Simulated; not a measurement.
Input and output of a self-consistent single point for Sc (P-3m1, 2 atoms in the cell) (unnamed code).

Computed with PBE (plane waves, PAW; the unnamed code).

The change in words: lattice scaled by 0.98; basis.ecutwfc: 30.9 Ry → 54 Ry. Reference geometry:
```
Sc
1.0
    1.65996    -2.87514     0.00000
    1.65996     2.87514     0.00000
    0.00000     0.00000     5.28581
Sc
2
Direct
  0.33333   0.66667   0.25946
  0.66667   0.33333   0.75000
```

Reference input (self-consistent single point, DFT, PBE, plane waves, default PAW files): basis.ecutwfc = 30.9 Ry; kpoints.mp_grid.grid = 11 11 6; hamiltonian.xc = pbe; hamiltonian.pseudopotentials = {kind: paw} (the program's default PAW files); scf.occupations.method = fermi_dirac; scf.occupations.width = 0.0073 Ry. This run's input differs from it in these lines:

Input for the unnamed code:
```diff
@@ -3,5 +3,5 @@
   lattice:
-    - [1.65996500, -2.87514400, 0.00000000]
-    - [1.65996500, 2.87514400, 0.00000000]
-    - [0.00000000, 0.00000000, 5.28581000]
+    - [1.62676600, -2.81764100, 0.00000000]
+    - [1.62676600, 2.81764100, 0.00000000]
+    - [0.00000000, 0.00000000, 5.18009400]
   atoms:
@@ -10,3 +10,3 @@
 basis:
-  ecutwfc: 30.9 Ry
+  ecutwfc: 54.0 Ry
 kpoints:
```

Log, with long lists cut:

```
SCF iter   1: F=—  HF=-4271.663007 eV  |F-HF|=—  |Δ(HF+E_count)|=         —  Δρ=2.12e-3  dr2=2.08e-3  ethr=1.77e-3  ⟨swp⟩=3.1  Hψ=5165  notcnv=0
all-band conjugate gradients solve this SCF's bands
preconditioner: auto → none
SCF iter   2: F=—  HF=-4271.662367 eV  |F-HF|=—  |Δ(HF+E_count)|=   6.40e-4  Δρ=1.32e-3  dr2=8.99e-4  ethr=9.46e-6  ⟨swp⟩=1.1  Hψ=1981  notcnv=0
SCF iter   3: F=—  HF=-4271.662406 eV  |F-HF|=—  |Δ(HF+E_count)|=   3.92e-5  Δρ=2.09e-4  dr2=4.33e-5  ethr=4.09e-6  ⟨swp⟩=2.0  Hψ=1493  notcnv=0
SCF iter   4: F=—  HF=-4271.662405 eV  |F-HF|=—  |Δ(HF+E_count)|=   7.96e-7  Δρ=1.34e-4  dr2=4.54e-5  ethr=1.97e-7  ⟨swp⟩=2.0  Hψ=1971  notcnv=0
SCF iter   5: F=—  HF=-4271.662396 eV  |F-HF|=—  |Δ(HF+E_count)|=   9.14e-6  Δρ=2.52e-5  dr2=6.58e-7  ethr=1.97e-7  ⟨swp⟩=2.1  Hψ=1585  notcnv=0
SCF iter   6: F=-4271.662396 eV  HF=-4271.662396 eV  |F-HF|=4.81e-9  |Δ(HF+E_count)|=   6.91e-8  Δρ=4.77e-6  dr2=3.87e-9  ethr=4.55e-10  ⟨swp⟩=4.9  Hψ=4972  notcnv=0
SCF 1 converged in 6 iterations: F = -4271.662396 eV  dr2 = 3.87e-9
Free energy (F): -4271.662396 eV
Internal energy: -4271.539516 eV  (E = F + TS)
E sigma→0 (E₀):  -4271.600956 eV
Entropy (-TS):   -0.122880 eV (-61.440 meV/atom)
Fermi energy:    9.693338 eV
--- Forces (eV/Å), atoms counted from 1 ---
  atom   1  Sc     0.00000000    -0.00000000    -0.20430146
  atom   2  Sc     0.00000000     0.00000000     0.20430146
--- Stress (GPa, compression-positive) ---
        2.902817      -0.000000       0.000000
        0.000000       2.902817       0.000000
        0.000000      -0.000000       1.410030
  P = ⅓ Tr σ = 2.4052 GPa (24.052 kbar)
  The stress holds the Pulay correction. Without it, at fixed plane waves, as pw.x and ABINIT print it: P = 2.4043 GPa
```

The run converged in 6 iterations. Against the reference run the free energy goes up by 5.1 meV/atom, the pressure goes from -0.97 to 2.41 GPa and the largest force goes from 0.171 to 0.204 eV/Å.

The starting cell has typed, rounded lattice constants, without a prior relaxation at this level. Its lattice was rescaled by up to half a per cent. One atom was moved a little off its site on purpose. For this run, on top of that: lattice scaled by 0.98. The unnamed code's pressure includes its estimate of the finite-basis (Pulay) stress.
